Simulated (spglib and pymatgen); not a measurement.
Space group P2₁/m (No. 11); a = 7.1701 Å, b = 5.5497 Å, c = 9.3553 Å, α = γ = 90.00°, β = 98.55°

| atom | site | symmetry | x | y | z |
|---|---|---|---|---|---|
| La | 2e | m | 0.1978 | 0.7500 | 0.2761 |
| H | 2e | m | 0.8300 | 0.2500 | 0.1974 |
| H | 4f | 1 | 0.6238 | 0.1004 | 0.1465 |
| H | 2e | m | 0.6573 | 0.2500 | 0.3042 |
| S | 2e | m | 0.2761 | 0.2500 | 0.5659 |
| S | 2e | m | 0.1887 | 0.2500 | 0.0732 |
| N | 2e | m | 0.6846 | 0.2500 | 0.1994 |
| O | 2e | m | 0.0656 | 0.2500 | 0.9325 |
| O | 2e | m | 0.0998 | 0.2500 | 0.6315 |
| O | 2e | m | 0.4405 | 0.2500 | 0.6837 |
| O | 4f | 1 | 0.2818 | 0.0294 | 0.4767 |
| O | 4f | 1 | 0.3101 | 0.0296 | 0.0875 |
| O | 2e | m | 0.0775 | 0.2500 | 0.1975 |

**Question.** List all atoms of the conventional cell.

**Answer.** 32 atoms, in fractional coordinates:

| atom | x | y | z |
|---|---|---|---|
| La | 0.1978 | 0.7500 | 0.2761 |
| La | 0.8022 | 0.2500 | 0.7239 |
| H | 0.1700 | 0.7500 | 0.8026 |
| H | 0.8300 | 0.2500 | 0.1974 |
| H | 0.3762 | 0.6004 | 0.8535 |
| H | 0.3762 | 0.8996 | 0.8535 |
| H | 0.6238 | 0.1004 | 0.1465 |
| H | 0.6238 | 0.3996 | 0.1465 |
| H | 0.3427 | 0.7500 | 0.6958 |
| H | 0.6573 | 0.2500 | 0.3042 |
| S | 0.2761 | 0.2500 | 0.5659 |
| S | 0.7239 | 0.7500 | 0.4341 |
| S | 0.1887 | 0.2500 | 0.0732 |
| S | 0.8113 | 0.7500 | 0.9268 |
| N | 0.3154 | 0.7500 | 0.8006 |
| N | 0.6846 | 0.2500 | 0.1994 |
| O | 0.0656 | 0.2500 | 0.9325 |
| O | 0.9344 | 0.7500 | 0.0675 |
| O | 0.0998 | 0.2500 | 0.6315 |
| O | 0.9002 | 0.7500 | 0.3685 |
| O | 0.4405 | 0.2500 | 0.6837 |
| O | 0.5595 | 0.7500 | 0.3163 |
| O | 0.2818 | 0.0294 | 0.4767 |
| O | 0.2818 | 0.4706 | 0.4767 |
| O | 0.7182 | 0.5294 | 0.5233 |
| O | 0.7182 | 0.9706 | 0.5233 |
| O | 0.3101 | 0.0296 | 0.0875 |
| O | 0.3101 | 0.4704 | 0.0875 |
| O | 0.6899 | 0.5296 | 0.9125 |
| O | 0.6899 | 0.9704 | 0.9125 |
| O | 0.0775 | 0.2500 | 0.1975 |
| O | 0.9225 | 0.7500 | 0.8025 |

Structure: Materials Project mp-558126, relaxed with DFT. (spglib and pymatgen; tolerance 0.01 Å.)
